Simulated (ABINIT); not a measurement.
**Several settings converged on Sr (Fm-3m, 1 atom in the cell)**

```xyz
1
Lattice="0.0000 3.0309 3.0309 3.0309 0.0000 3.0309 3.0309 3.0309 0.0000" Properties=species:S:1:pos:R:3 pbc="T T T"
Sr     0.0000     0.0000     0.0000
```

Base method: PBE, norm-conserving pseudopotentials (PseudoDojo nc-sr-05 PBE standard) (plane waves; ABINIT).

Base settings: pseudos = [Sr.upf]; ecut = 34 Ha; ixc = 11; occopt = 3; tsmear = 0.1 eV; ngkpt = 3 3 3; nshiftk = 1; shiftk = 0 0 0; potentials = PseudoDojo nc-sr-05 PBE standard; nband = 10.

The count of work is k-points × plane waves × bands × iterations; it is no time. Core times come from one kind of shared machine, to one figure; runs under 30 s give none.

**The cutoff for other potential files**

Level: DFT, PBE, plane waves, PAW (JTH v2.0 PBE PAW).

In this ladder: pseudos = [Sr.GGA_PBE-JTH.xml]; potentials = JTH v2.0 PBE PAW; pawxcdev = 0. Moved along: pawecutdg.

The second cell is the first with its lattice scaled by 0.98.

The mesh stays at the base's, so the ladder's end is converged at best in this setting alone.

```tsv
ecut	free energy less the last step's (meV/atom)	energy of the compressed cell less the first (meV/atom)	pressure (GPa)	count of work / last
9 Ha	70.60	16.53	0.33	0.12
11 Ha	55.55	15.64	-0.01	0.17
14 Ha	12.16	16.37	0.19	0.21
17 Ha	3.85	16.63	0.34	0.26
20 Ha	3.36	16.52	0.34	0.33
24 Ha	1.03	16.42	0.35	0.46
30 Ha	0.34	16.52	0.36	0.60
40 Ha	0.00	16.48	0.36	1.0
```

Coarsest ecut that holds the pressure within 0.2 GPa of the last step, with all finer ones: 14 Ha, at 0.21 of the last step's count of work; the step before is off by 0.38 GPa.

Coarsest ecut that holds the energy of the compressed cell less the first within 0.2 meV/atom of the last step, with all finer ones: 14 Ha, at 0.21 of the last step's count of work; the step before is off by 0.84 meV/atom.

Coarsest ecut that holds the free energy within 2 meV/atom of the last step, with all finer ones: 24 Ha; the step before is off by 3.4 meV/atom.

The energy difference between the two cells stays within 1 meV/atom of the last step's from 9 Ha on, the total only from 30 Ha on: much of the error is common to both cells and cancels.

Two neighbours can agree and both be off: 17 Ha and 20 Ha differ by 0.49 meV/atom in the free energy, yet lie about 3.4 meV/atom from the last step.

**The cutoff for other potential files**

Level: DFT, PBE, plane waves, norm-conserving pseudopotentials (PseudoDojo nc-fr-04 PBE standard).

In this ladder: potentials = PseudoDojo nc-fr-04 PBE standard.

The second cell is the first with its lattice scaled by 0.98.

The mesh stays at the base's, so the ladder's end is converged at best in this setting alone.

| ecut | free energy less the last step's (meV/atom) | energy of the compressed cell less the first (meV/atom) | pressure (GPa) | count of work / last |
|---|---|---|---|---|
| 15 Ha | 1478.23 | -5.80 | -12.16 | 0.10 |
| 19 Ha | 411.25 | 2.28 | -4.77 | 0.15 |
| 24 Ha | 59.90 | 14.90 | -0.82 | 0.21 |
| 29 Ha | 5.33 | 16.66 | 0.20 | 0.28 |
| 34 Ha | 0.64 | 16.63 | 0.36 | 0.35 |
| 41 Ha | 0.41 | 16.62 | 0.36 | 0.47 |
| 51 Ha | 0.29 | 16.63 | 0.37 | 0.65 |
| 68 Ha | 0.00 | 16.62 | 0.37 | 1.0 |

Coarsest ecut that holds the pressure within 0.2 GPa of the last step, with all finer ones: 29 Ha, at 0.28 of the last step's count of work; the step before is off by 1.2 GPa.

Coarsest ecut that holds the energy of the compressed cell less the first within 0.5 meV/atom of the last step, with all finer ones: 29 Ha, at 0.28 of the last step's count of work; the step before is off by 1.7 meV/atom.

Coarsest ecut that holds the free energy within 2 meV/atom of the last step, with all finer ones: 34 Ha, at 0.35 of the last step's count of work; the step before is off by 5.3 meV/atom.

The energy difference between the two cells stays within 1 meV/atom of the last step's from 29 Ha on, the total only from 34 Ha on: much of the error is common to both cells and cancels.

At the lowest cutoff the pressure lies 12.5 GPa under the last step's, the usual sign of Pulay stress in an incomplete plane-wave basis.

**The relaxed cell against the cutoff**

In this ladder: ionmov = 22; ntime = 40; tolmxf = 0.0002 Ha/bohr; optcell = 2; dilatmx = 1.08; ecutsm = 0.5 Ha.

The mesh stays at the base's, so the ladder's end is converged at best in this setting alone.

```tsv
ecut	relaxed volume (Å³/atom)	relaxation steps	core time / last (rough)
24 Ha	56.173	5	–
29 Ha	57.544	6	0.3
34 Ha	57.211	6	–
41 Ha	57.208	6	0.5
51 Ha	57.209	6	0.5
68 Ha	57.215	6	1
```

Coarsest ecut that holds the relaxed volume within 0.286 Å³/atom of the last step, with all finer ones: 34 Ha; the step before is off by 0.33 Å³/atom.

At the lowest cutoff the cell relaxes to a volume 1.8 % smaller than at the highest.

On the base run: the starting cell has typed, rounded lattice constants, without a prior relaxation at this level. Its lattice was rescaled by up to half a per cent.
